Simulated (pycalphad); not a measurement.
Source of the numbers: pycalphad with the COST 507 light-alloy database (1999); pressure 1 atm. These are 1990s assessments: newer ones move some temperatures and phases.

How does the equilibrium phase assembly of Mg-9.795Zn (wt.%) change on cooling from 777 °C to 77 °C?


```tsv
T (°C)	phases above	phases below
618.7	liquid	hcp + liquid
341.1	hcp + liquid	hcp + MG7ZN3
321 ± 6	hcp + MG7ZN3	hcp + MGZN
```
Changes were sought between steps of 25 K, so a narrower field can be missed.

Database names, with the compositions (at.%) that they take in these runs: MG7ZN3: Mg 72 Zn 28; MGZN: Zn 52 Mg 48.
